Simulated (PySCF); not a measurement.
Gas-phase reaction: CCl4 + 2 HCl ⇌ CH2Cl2 + 2 Cl2

Energies from PySCF, thermal terms from the rigid-rotor harmonic-oscillator model, ideal gas at 1 bar. The comparison is the NASA 1993 polynomial table, which mixes measured and estimated data. † marks an energy on the PBE0/def2-TZVP geometry and frequencies; other levels use their own. MP2 and CCSD(T) freeze the core. All species are closed-shell singlets. MP2 isn't extrapolated to the basis-set limit; its ΔH°(298 K) is 255.1 kJ in def2-SVP and 221.0 kJ in def2-TZVPP. CCSD(T) isn't extrapolated to the basis-set limit; its ΔH°(298 K) is 225.5 kJ in def2-SVP and 193.8 kJ in def2-TZVPP. The harmonic model lacks anharmonicity and excited electronic states, which grow with temperature; levels with a mode under 35 cm⁻¹ are left out.

```
level                ΔH°(298 K), kJ  minus table  ΔG°(1600 K), kJ
-------------------  --------------  -----------  ---------------
table                         185.0            -            153.0
BLYP/def2-TZVP†               140.6        -44.4            110.0
CCSD(T)/def2-TZVPP†           193.8          8.8            163.2
HF/def2-TZVP†                 158.1        -26.9            127.4
M06-2X/def2-TZVP†             168.5        -16.5            137.8
MP2/def2-TZVPP†               221.0         36.0            190.3
PBE/def2-SVP                  194.8          9.8            161.6
PBE/def2-TZVP†                161.9        -23.1            131.2
```
